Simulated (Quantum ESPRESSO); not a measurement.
```
CELL_PARAMETERS angstrom
      3.50381     0.00000     0.00000
     -1.75191     3.03439     0.00000
      0.00000     0.00000     4.13626
ATOMIC_POSITIONS crystal
  Mg 0.66667 0.33333 0.75000
  Mg 0.33333 0.66667 0.25000
  O  0.66667 0.33333 0.25000
  O  0.33333 0.66667 0.75000
```
The cell was made here from a computed Materials Project entry: strained by -1 % along the unique axis and by +0.5 % across it, atoms relaxed (PBE without dispersion, pw.x of a modified build of Quantum ESPRESSO, symmetry kept). The parent is MgO in P6₃/mmc; whether this form has been observed was not checked. Stability against distortions was not tested.

A lattice sum over point charges, one formal value an element (Mg +2, O -2), with no Sternheimer factor, costs far less than a self-consistent run. Taken along the main axis of each site's self-consistent tensor, it gives:

```tsv
site	V along that axis, point charges (a.u.)
Mg (atoms 1, 2)	-0.008
O (atoms 3, 4)	0.008
```

How do the values of a PBE PAW density (pw.x of Quantum ESPRESSO, JTH datasets) with the all-electron reconstruction of Petrilli and co-workers compare?


```tsv
site	Vzz, PAW (a.u.)	PAW over point charges
Mg	-0.063	7.5
O	-0.087	-10
```
Along that axis the sign differs on O.  Cores are frozen. Against all-electron runs on small test molecules, this scheme's |Vzz| missed by −2 to +6 % on O. Mg had no test against all-electron runs.
